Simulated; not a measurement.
# Worked example: self-consistent single point of the (001) slab of W (cut from a parent of space group no. 229; 8 atoms in the cell) in the unnamed code

Level of theory: LDA (PW92), PAW files made with PBE (plane waves; the unnamed code).

Input as run:

Input for the unnamed code:
```yaml
crystal:
  lattice:
    - [3.211217, 0.000000, 0.000000]
    - [0.000000, 3.211217, 0.000000]
    - [0.000000, 0.000000, 21.096100]
  atoms:
    - { symbol: W, position: [0.000000, 0.000000, 0.312148] }
    - { symbol: W, position: [0.500000, 0.500000, 0.237011] }
    - { symbol: W, position: [0.000000, 0.000000, 0.462431] }
    - { symbol: W, position: [0.500000, 0.500000, 0.387290] }
    - { symbol: W, position: [0.000000, 0.000000, 0.612710] }
    - { symbol: W, position: [0.500000, 0.500000, 0.537569] }
    - { symbol: W, position: [0.000000, 0.000000, 0.762989] }
    - { symbol: W, position: [0.500000, 0.500000, 0.687848] }
kpoints:
  mp_grid:
    grid: [8, 8, 1]
hamiltonian:
  xc: lda
  pseudopotentials:
    paw: { folder: ./paw }
    kind: paw
scf:
  occupations:
    method: cold
    width: 0.1 eV
output:
  forces: true
  eigenvalues: true
  stress: true
```

Output, abridged:

```
WARN the atoms were moved onto the symmetric positions of the space group found under crystal.symmetry.tolerance 1.0e-5 (fractional …
WARN basis.ecutwfc = 420 eV, the default
WARN dft: RAYON_NUM_THREADS=1 ignored (pool sized by the plan → 1); use --threads N
Pseudopotentials: kind: paw
Pseudopotential: W, paw, valence charge 14
Crystal: 8 atoms, lattice volume = 217.541 Å³
Basis set: ecut = 420 eV, 4255 PW (Γ)
Bands: 68, of which v1, the nominal top of the filled ones, is band 56 counted from 1 (55 counted from 0)
Symmetry: 16 space group operations
Space group: P4/nmm (ITA 129), of the structure as read, at distance tolerance 6.0e-5 Å
k-points: 15 of 64
PAW frozen core: W, regenerated for the run's functional, and the local potential with it
Initial density: superposition of atomic densities (neutral atoms: chi_scale 0, normalization atom)
Initial wavefunctions: pseudopotential atomic-orbital guess
Eigensolver: davidson
Functional: x = slater, c = lda
SCF iter   1: F=—  HF=-81043.744312 eV  |F-HF|=—  |Δ(HF+E_count)|=         —  Δρ=5.96e-2  dr2=7.77e1  ethr=3.10e-3  ⟨swp⟩=8.1  Hψ=4394  notcnv=0
all-band conjugate gradients solve this SCF's bands
preconditioner: auto → LDOS
SCF iter   2: F=—  HF=-81040.945875 eV  |F-HF|=—  |Δ(HF+E_count)|=    2.80e0  S|Δr|=    0.00e0  Δρ=4.04e-2  dr2=3.15e1  ethr=3.10e-3  ⟨swp⟩=4.5  Hψ=2641  notcnv=0  defer=61
SCF iter   3: F=—  HF=-81038.868704 eV  |F-HF|=—  |Δ(HF+E_count)|=    2.08e0  S|Δr|=    0.00e0  Δρ=8.01e-3  dr2=6.19e-1  ethr=3.10e-3  ⟨swp⟩=3.8  Hψ=2181  notcnv=0  defer=67
SCF iter   4: F=—  HF=-81038.781564 eV  |F-HF|=—  |Δ(HF+E_count)|=   8.71e-2  S|Δr|=    0.00e0  Δρ=2.70e-3  dr2=3.32e-2  ethr=5.53e-4  ⟨swp⟩=2.5  Hψ=1468  notcnv=0  defer=65
SCF iter   5: F=—  HF=-81038.781231 eV  |F-HF|=—  |Δ(HF+E_count)|=   3.33e-4  S|Δr|=    0.00e0  Δρ=1.90e-3  dr2=1.80e-2  ethr=2.97e-5  ⟨swp⟩=2.9  Hψ=1470  notcnv=0  defer=65
SCF iter   6: F=—  HF=-81038.779422 eV  |F-HF|=—  |Δ(HF+E_count)|=   1.81e-3  S|Δr|=    0.00e0  Δρ=3.59e-4  dr2=3.37e-4  ethr=1.61e-5  ⟨swp⟩=2.1  Hψ=1242  notcnv=0  defer=65
SCF iter   7: F=—  HF=-81038.779391 eV  |F-HF|=—  |Δ(HF+E_count)|=   3.10e-5  S|Δr|=    0.00e0  Δρ=1.30e-4  dr2=8.67e-5  ethr=3.01e-7  ⟨swp⟩=3.1  Hψ=1917  notcnv=0  defer=65
SCF iter   8: F=—  HF=-81038.779626 eV  |F-HF|=—  |Δ(HF+E_count)|=   2.36e-4  S|Δr|=    0.00e0  Δρ=2.67e-5  dr2=4.93e-6  ethr=7.74e-8  ⟨swp⟩=2.0  Hψ=1261  notcnv=0  defer=65
SCF iter   9: F=—  HF=-81038.779627 eV  |F-HF|=—  |Δ(HF+E_count)|=   2.07e-7  S|Δr|=    0.00e0  Δρ=1.24e-5  dr2=1.79e-6  ethr=4.40e-9  ⟨swp⟩=2.2  Hψ=1322  notcnv=0  defer=65
SCF iter  10: F=—  HF=-81038.779626 eV  |F-HF|=—  |Δ(HF+E_count)|=   1.48e-7  S|Δr|=    0.00e0  Δρ=3.91e-6  dr2=1.38e-7  ethr=1.59e-9  ⟨swp⟩=2.2  Hψ=1325  notcnv=0  defer=65
SCF iter  11: F=-81038.779626 eV  HF=-81038.779626 eV  |F-HF|=1.59e-9  |Δ(HF+E_count)|=   1.41e-8  S|Δr|=    0.00e0  Δρ=9.97e-7  dr2=4.95e-9  ethr=8.93e-11  ⟨swp⟩=14.8  Hψ=4769  notcnv=0
SCF 1 converged in 11 iterations: F = -81038.779626 eV  dr2 = 4.95e-9
SCF converged after 11 iterations
Stability not checked (fill_not_monotonic)
Free energy (F): -81038.779626 eV
Harris-Foulkes:  -81038.779626 eV  (|F-HF|=1.59e-9)
Internal energy: -81038.786862 eV  (E = F + TS)
E sigma→0 (E₀):  -81038.782038 eV
Entropy (-TS):   0.007235 eV (0.904 meV/atom)
Fermi energy:    11.072598 eV
Step filling:    the computed levels leave a gap of 0.0486 eV = 0.5 smearing widths
--- Per-component energies (eV) ---
  E_band       = -1912.642769
  E_kinetic    = 3353.196597
  E_local      = -66670.428629  (includes V_loc(G=0)·N_el)
  E_nonlocal   = -155.295878
  E_hartree    = 32366.606388
  E_xc         = -2113.852056
  E_vxc        = -1835.243502  (∫ρ·V_xc dr)
  E_paw        = -66594.608955  (= ΣΔE_a)
  E_vpaw       = -1338.099170  (= ΣTr[D̂ρ^β])
  E_aug_tail   = 0.001178  (compensation charges beyond the density's cutoff)
  E_ewald      = 18773.328499
  E_core_change = 2.265995  (= ΣΔE_core)
  E_smearing   = 0.007235  (= −TS)
  E_closure    = 0.000000  (closes the sum)
  Σ components = -81038.779626   (vs F -81038.779626, Δ=0.00e0)
--- Forces (eV/Å), atoms counted from 1 ---
  atom   1  W     -0.00000000     0.00000000    -1.69595012
  atom   2  W      0.00000000     0.00000000     2.73277243
  atom   3  W      0.00000000     0.00000000     0.04931132
  atom   4  W      0.00000000     0.00000000    -0.00785430
  atom   5  W      0.00000000     0.00000000     0.00785430
  atom   6  W      0.00000000     0.00000000    -0.04931132
  atom   7  W      0.00000000     0.00000000    -2.73277243
  atom   8  W     -0.00000000     0.00000000     1.69595012
  max |Σ_I F_I| component: 2.22e-16 eV/Å
--- Stress (GPa, compression-positive) ---
      -16.995099       0.000000       0.000000
        0.000000     -16.995099       0.000000
        0.000000       0.000000     -12.460464
  P = ⅓ Tr σ = -15.4836 GPa (-154.836 kbar)
  The stress holds the Pulay correction. Without it, at fixed plane waves, as pw.x and ABINIT print it: P = -15.5128 GPa
--- Band table (eV; the first three rows and the last of 15) ---
  k-point 0: bands = ["-63.0095", "-62.9788", "-62.9121", "-62.8583", "-62.8434", "-62.8253", "-62.7545", "-62.7542", "-27.4161", "-27.4055", "-27.4055", "-27.3842", "-27.2983", "-27.2983", "-27.2909", "-27.2366", "-27.1389", "-27.1385", "-27.1385", [...]
  k-point 1: bands = ["-63.0017", "-62.9734", "-62.9098", "-62.8561", "-62.8417", "-62.8290", "-62.7582", "-62.7580", "-27.4827", "-27.4766", "-27.4050", "-27.3751", "-27.3572", "-27.2737", "-27.2546", "-27.2474", "-27.1652", "-27.1217", "-27.0858", [...]
  k-point 2: bands = ["-62.9803", "-62.9592", "-62.9055", "-62.8559", "-62.8360", "-62.8339", "-62.7687", "-62.7687", "-27.6015", "-27.5884", "-27.4736", "-27.4689", "-27.2892", "-27.2852", "-27.2580", "-27.2052", "-27.1660", "-27.1011", "-27.0762", [...]
  k-point 14: bands = ["-62.9254", "-62.9254", "-62.8900", "-62.8900", "-62.8082", "-62.8082", "-62.7879", "-62.7879", "-27.7344", "-27.7344", "-27.5951", "-27.5951", "-27.3909", "-27.3909", "-27.1939", "-27.1939", "-27.1931", "-27.1931", [...]
```

The run converged in 11 iterations.

The starting cell comes from a database of computed structures (which also holds hypothetical and non-ambient phases and stackings), without a prior relaxation at this level. The slab is cut from that crystal, and its faces are unrelaxed. Its lattice was rescaled in the plane by a random factor within 2.5 % of one. Spin-orbit coupling is off. Spin polarisation is off. Forces in this geometry exceed 1 eV/Å.
